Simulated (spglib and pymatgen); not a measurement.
Hf$_{5}$Ir$_{3}$: a form to analyse

Hf5Ir3: hexagonal, a = 7.9153 Å, b = 7.9153 Å, c = 5.5118 Å, α = 90.00°, β = 90.00°, γ = 120.00°.

Q: Compute d for (3 -1 0) and (2 -1 0) and their interplanar angle.

A: d(3 -1 0) = 2.591 Å, d(2 -1 0) = 3.958 Å, angle between normals 10.9°; both lie in the zone [0 0 -1].

Q: Compute d for (031) and (3 -2 2) and their interplanar angle.

A: d(031) = 2.111 Å, d(3 -2 2) = 1.888 Å, angle between normals 82.2°; both lie in the zone [8 3 -9].

Q: Give the spacings of the planes (113) and (-2 1 2) and the angle between them.

A: d(113) = 1.666 Å, d(-2 1 2) = 2.262 Å, angle between normals 51.4°; both lie in the zone [-1 -8 3].

The structure is the DFT-relaxed one (GGA, GGA+U or r2SCAN) of Materials Project entry mp-1189573. Worked out with spglib and pymatgen to 0.01 Å.
